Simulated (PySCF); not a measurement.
H5Si2, charge -1, singlet, at a GFN2-xTB geometry (in this run its highest filled SCF level lies above zero, so its values depend strongly on the basis, on diffuse functions most of all); DF-PBE/def2-SVP (PySCF).

The PySCF input:
```python
from pyscf import gto, scf, dft

mol = gto.M(
    atom='''
Si   -0.009761    0.207190    1.165552
Si    0.007602   -0.113785   -1.036668
H    -1.128046   -0.649014    1.687229
H     1.128244   -0.614468    1.699984
H     0.030934   -1.293999   -1.967317
H    -1.163634    0.607094   -1.618711
H     1.162724    0.642714   -1.605561
''',
    basis='def2-svp',
    charge=-1,
    spin=0,
    verbose=5,
)

mf = dft.RKS(mol)
mf.xc = 'pbe'
mf = mf.density_fit(auxbasis='def2-universal-jkfit')
mf.kernel()
mf.analyze()
```

It wrote (shortened):

```
PySCF version 2.14.0

[INPUT] verbose = 5
[INPUT] max_memory = 4000
[INPUT] num. atoms = 7
[INPUT] num. electrons = 34
[INPUT] charge = -1
[INPUT] spin (= nelec alpha-beta = 2S) = 0
[INPUT] symmetry False subgroup None
[INPUT] Mole.unit = angstrom
[INPUT] Symbol           X                Y                Z      unit          X                Y                Z       unit  Magmom
[...]
[INPUT] ---------------- BASIS SET ----------------
[INPUT] l, kappa, [nprim/nctr], expnt,             c_1 c_2 ...
[INPUT] Si
[...]
                                1038.4346419      0.0099966546241
                                235.8758148       0.044910165101
                                66.069385169      0.1146363854
                                20.247945761      0.10280063858
[...]
                                3.6370788192      -0.43028836252
                                1.4002048599      -0.41382774969
[...]
                                41.907258846      0.043399431982
                                12.955294367      0.15632019351
                                4.4383267393      0.29419996982
                                1.5462247904      0.23536823814
[...]
[INPUT] H
[...]
                                1.9622572         0.13796524
                                0.44453796        0.47831935
[...]
nuclear repulsion = 85.0154093300681
number of shells = 31
number of NR pGTOs = 107
number of NR cGTOs = 61
basis = def2-svp
ecp = {}

******** <class 'pyscf.df.df_jk.DFRKS'> ********
method = DFRKS
initial guess = minao
damping factor = 0
level_shift factor = 0
DIIS = <class 'pyscf.scf.diis.CDIIS'>
diis_start_cycle = 1
diis_space = 8
diis_damp = 0
SCF conv_tol = 1e-09
SCF conv_tol_grad = None
SCF max_cycles = 50
direct_scf = False
XC library pyscf.dft.libxc version 7.1.2
    S. Lehtola, C. Steigemann, M. J. T. Oliveira, and M. A. L. Marques,  SoftwareX 7, 1–5 (2018)
XC functionals = pbe
    J. P. Perdew, K. Burke, and M. Ernzerhof,  Phys. Rev. Lett. 77, 3865 (1996)
    J. P. Perdew, K. Burke, and M. Ernzerhof,  Phys. Rev. Lett. 78, 1396 (1997)
    J. P. Perdew, K. Burke, and M. Ernzerhof,  Phys. Rev. Lett. 77, 3865 (1996)
    J. P. Perdew, K. Burke, and M. Ernzerhof,  Phys. Rev. Lett. 78, 1396 (1997)
radial grids:
    Treutler-Ahlrichs [JCP 102, 346 (1995); DOI:10.1063/1.469408] (M4) radial grids

becke partition: Becke, JCP 88, 2547 (1988); DOI:10.1063/1.454033
pruning grids: <function nwchem_prune>
grids dens level: 3
symmetrized grids: False
[...]
converged SCF energy = -581.475256312311
Total Energy =                        -581.475256312310762
[...]
5 H 2py          0.08180   0.28447  -0.04249   0.23610   0.04463
5 H 2pz          0.40413  -0.07872  -0.01769  -0.15108  -0.17777
6 H 1s          -0.00203  -0.01087   0.00079   0.01178  -0.01001
6 H 2s           0.00032  -0.08046   0.00468   0.02499  -0.01724
6 H 2px          0.01518   0.49060  -0.01534  -0.27048   0.32677
6 H 2py          0.08237   0.29962  -0.04298  -0.24447   0.05463
6 H 2pz          0.40433  -0.07313  -0.01788   0.14800  -0.17408
               #61
0 Si 1s         -0.00000
0 Si 2s          0.00000
0 Si 3s         -0.00000
0 Si 4s          0.00000
0 Si 2px        -0.00124
0 Si 2py        -0.00002
0 Si 2pz        -0.00001
0 Si 3px         0.01894
0 Si 3py         0.00029
0 Si 3pz         0.00011
0 Si 4px        -0.08581
0 Si 4py        -0.00131
0 Si 4pz        -0.00049
0 Si 3dxy       -0.20730
0 Si 3dyz        0.00080
0 Si 3dz^2       0.00126
0 Si 3dxz        0.12898
0 Si 3dx2-y2     0.00562
1 Si 1s         -0.00000
1 Si 2s          0.00000
1 Si 3s         -0.00000
1 Si 4s          0.00000
1 Si 2px        -0.00148
1 Si 2py        -0.00002
1 Si 2pz        -0.00001
1 Si 3px         0.02985
1 Si 3py         0.00046
1 Si 3pz         0.00017
1 Si 4px        -0.09744
1 Si 4py        -0.00149
1 Si 4pz        -0.00055
1 Si 3dxy        0.22259
1 Si 3dyz       -0.00207
1 Si 3dz^2      -0.00213
1 Si 3dxz       -0.21725
1 Si 3dx2-y2    -0.00559
2 H 1s           0.01095
2 H 2s           0.02309
2 H 2px          0.24930
2 H 2py          0.24452
2 H 2pz         -0.17131
3 H 1s          -0.01095
3 H 2s          -0.02309
3 H 2px          0.25472
3 H 2py         -0.23680
3 H 2pz          0.17416
4 H 1s          -0.00000
4 H 2s           0.00000
4 H 2px         -0.13045
4 H 2py         -0.00200
4 H 2pz         -0.00074
5 H 1s           0.01542
5 H 2s           0.03004
5 H 2px          0.35399
5 H 2py         -0.28564
5 H 2pz          0.21034
6 H 1s          -0.01542
6 H 2s          -0.03004
6 H 2px          0.34743
6 H 2py          0.29638
6 H 2pz         -0.20637
 ** Mulliken pop on meta-lowdin orthogonal AOs  **
 ** Mulliken pop  **
 ** Mulliken atomic charges  **
charge of    0Si =     -0.45267
charge of    1Si =      0.09928
charge of    2H =     -0.12024
charge of    3H =     -0.12024
charge of    4H =     -0.16155
charge of    5H =     -0.12229
charge of    6H =     -0.12229

WARN: System has nonzero charge -1; the dipole moment is origin-dependent.
Location of origin: [0. 0. 0.]

Dipole moment(X, Y, Z, Debye):  0.02100, -0.77040, -1.62890
```
